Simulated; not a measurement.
# Worked example: self-consistent single point of Ti3Sn (P1, 4 atoms in the cell) in the unnamed code

Level of theory: PBEsol, PAW files made with PBE (plane waves; the unnamed code).

Input:

Input for a build of the unnamed code from before 0.2:
```yaml
# Ti3Sn
crystal:
  lattice:
    - [4.156930, 0.000000, 0.000000]
    - [0.000000, 4.156930, 0.000000]
    - [0.000000, 0.000000, 4.156930]
  atoms:
    - { symbol: Ti, position: [0.493423, 0.494068, 0.002656] }
    - { symbol: Ti, position: [0.001765, 0.498364, 0.487321] }
    - { symbol: Ti, position: [0.514077, 0.014546, 0.510900] }
    - { symbol: Sn, position: [-0.009265, -0.006978, -0.000877] }
basis:
  ecutwfc: 30.9 Ry
kpoints:
  mp_grid:
    grid: [5, 5, 5]
hamiltonian:
  xc: pbesol
  pseudopotentials:
    paw: { folder: ./paw }
    kind: paw
scf:
  occupations:
    method: fermi_dirac
    width: 0.01 Ry
output:
  forces: true
  eigenvalues: true
  stress: true
```

Output (repeated stretches shortened):

```
WARN dft: RAYON_NUM_THREADS=1 ignored (pool sized by the plan → 1); use --threads N
scf.n_bands auto-derived: 31 (N_el = 50.0; filled up to band 25; 30 by the electrons, moments and atoms)
Pseudopotentials: kind: paw
Pseudopotential: Ti, paw, valence charge 12
Pseudopotential: Sn, paw, valence charge 14
Crystal: 4 atoms, lattice volume = 71.832 Å³
Basis set: ecut = 420.4159175005146 eV, 1365 PW (Γ), exchange–correlation on 60×60×60 points (8 copies of the dense FFT grid, shifted against one another)
Bands: 31, of which v1, the nominal top of the filled ones, is band 25 counted from 1 (24 counted from 0)
Symmetry: 1 space group operations
Space group: P1 (ITA 1), of the structure as read, at distance tolerance 4.2e-5 Å
k-points: 63 of 125 (time reversal used)
PAW frozen core: Ti, regenerated for the run's functional, and the local potential with it
PAW frozen core: Sn, regenerated for the run's functional, and the local potential with it
Initial density: superposition of atomic densities (chi_scale 0.1, normalization cell, long waves kept (reshape's long-wave potential 0.00 eV rms))
Initial wavefunctions: pseudopotential atomic-orbital guess
Eigensolver: davidson
Functional: x = pbesol(κ = 0.804, μ = 0.12345679012345678), c = pbesol(β = 0.046)
SCF iter   1: F=—  HF=-13374.108550 eV  |F-HF|=—  |Δ(HF+E_count)|=         —  Δρ=4.84e-2  dr2=3.33e0  ethr=3.10e-3  ⟨swp⟩=4.8  Hψ=7052  notcnv=0
all-band conjugate gradients solve this SCF's bands
preconditioner: auto → Kerker (q_TF=auto, 2.568 Å⁻¹)
SCF iter   2: F=—  HF=-13373.327458 eV  |F-HF|=—  |Δ(HF+E_count)|=   7.81e-1  Δρ=2.80e-2  dr2=1.31e0  ethr=3.10e-3  ⟨swp⟩=2.0  Hψ=3654  notcnv=0
SCF iter   3: F=—  HF=-13372.901434 eV  |F-HF|=—  |Δ(HF+E_count)|=   4.26e-1  Δρ=6.10e-3  dr2=7.43e-2  ethr=2.62e-3  ⟨swp⟩=2.3  Hψ=2859  notcnv=0
SCF iter   4: F=—  HF=-13372.876651 eV  |F-HF|=—  |Δ(HF+E_count)|=   2.48e-2  Δρ=1.26e-3  dr2=9.42e-4  ethr=1.49e-4  ⟨swp⟩=2.1  Hψ=3047  notcnv=0
SCF iter   5: F=—  HF=-13372.876408 eV  |F-HF|=—  |Δ(HF+E_count)|=   2.43e-4  Δρ=3.45e-4  dr2=8.51e-5  ethr=1.88e-6  ⟨swp⟩=2.0  Hψ=2783  notcnv=0
SCF iter   6: F=—  HF=-13372.876384 eV  |F-HF|=—  |Δ(HF+E_count)|=   2.42e-5  Δρ=9.78e-5  dr2=7.56e-6  ethr=1.70e-7  ⟨swp⟩=3.0  Hψ=3767  notcnv=0
SCF iter   7: F=—  HF=-13372.876382 eV  |F-HF|=—  |Δ(HF+E_count)|=   2.07e-6  Δρ=2.59e-5  dr2=4.60e-7  ethr=1.51e-8  ⟨swp⟩=3.0  Hψ=4090  notcnv=0
SCF iter   8: F=-13372.876381 eV  HF=-13372.876381 eV  |F-HF|=9.09e-9  |Δ(HF+E_count)|=   1.27e-7  Δρ=5.05e-6  dr2=1.81e-8  ethr=2.00e-10  ⟨swp⟩=7.1  Hψ=8509  notcnv=0
SCF 1 converged in 8 iterations: F = -13372.876381 eV  dr2 = 1.81e-8
SCF converged after 8 iterations
Free energy (F): -13372.876381 eV
Harris-Foulkes:  -13372.876381 eV  (|F-HF|=9.09e-9)
Internal energy: -13372.509249 eV  (E = F + TS)
E sigma→0 (E₀):  -13372.692815 eV
Entropy (-TS):   -0.367132 eV (-91.783 meV/atom)
Fermi energy:    13.873983 eV
--- Per-component energies (eV) ---
  E_band       = -486.212845
  E_kinetic    = 1014.178927
  E_local      = -3386.386768  (includes V_loc(G=0)·N_el)
  E_nonlocal   = 334.256233
  E_hartree    = 1457.315019
  E_xc         = -471.431319
  E_vxc        = -516.805373  (∫ρ·V_xc dr)
  E_paw        = -7349.095781  (= ΣΔE_a)
  E_vpaw       = -846.080236  (= ΣTr[D̂ρ^β])
  E_aug_tail   = 0.000051  (compensation charges beyond the density's cutoff)
  E_ewald      = -4972.048603
  E_core_change = 0.702993  (= ΣΔE_core)
  E_smearing   = -0.367132  (= −TS)
  E_closure    = -0.000000  (closes the sum)
  Σ components = -13372.876381   (vs F -13372.876381, Δ=0.00e0)
--- Forces (eV/Å), atoms counted from 1 ---
  atom   1  Ti     0.21142424     0.14614231    -0.05766922
  atom   2  Ti    -0.02998402    -0.02896048     0.50206774
  atom   3  Ti    -0.63635005    -0.32213330    -0.47031293
  atom   4  Sn     0.45488533     0.20491943     0.02590901
  max |Σ_I F_I| component: 3.20e-5 eV/Å
--- Stress (GPa, compression-positive) ---
       -2.978810      -0.027818       0.321063
       -0.027818      -3.162989      -0.086662
        0.321063      -0.086662      -2.733650
  P = ⅓ Tr σ = -2.9585 GPa (-29.585 kbar)
  The stress holds the Pulay correction. Without it, at fixed plane waves, as pw.x and ABINIT print it: P = -2.9821 GPa
--- Band table (eV; the first three rows and the last of 63) ---
  k-point 0: bands = ["-42.6387", "-42.5275", "-42.5252", "-19.1784", "-19.1729", "-19.1722", "-18.9858", "-18.9854", "-18.9799", "-18.6936", "-18.6866", "-18.6844", "-7.0268", "-7.0264", "-7.0246", "-7.0237", "-7.0229", "4.2926", "10.8592", [...]
  k-point 1: bands = ["-42.6293", "-42.5374", "-42.5245", "-19.1575", "-19.1520", "-19.1461", "-19.0042", "-18.9906", "-18.9760", "-18.7314", "-18.7035", "-18.6927", "-7.0241", "-7.0228", "-7.0210", "-7.0199", "-7.0165", "4.6197", "10.5014", [...]
  k-point 2: bands = ["-42.6071", "-42.5595", "-42.5242", "-19.1126", "-19.1067", "-19.0916", "-19.0315", "-19.0140", "-18.9750", "-18.8058", "-18.7272", "-18.7133", "-7.0230", "-7.0173", "-7.0155", "-7.0143", "-7.0018", "5.3715", "8.8841", [...]
  k-point 62: bands = ["-42.5936", "-42.5606", "-42.5360", "-19.1703", "-19.1270", "-19.1219", "-19.0082", "-18.9535", "-18.9287", "-18.9044", "-18.7083", "-18.6687", "-7.0225", "-7.0208", "-7.0191", "-7.0049", "-6.9946", "5.7986", "9.4296", [...]
```

The run converged in 8 iterations.

The starting cell comes from a database of computed structures (which also holds hypothetical and non-ambient phases and stackings), without a prior relaxation at this level. Its atoms were displaced at random from the sites of space group no. 221. Spin polarisation is off. The unnamed code's pressure includes its estimate of the finite-basis (Pulay) stress.
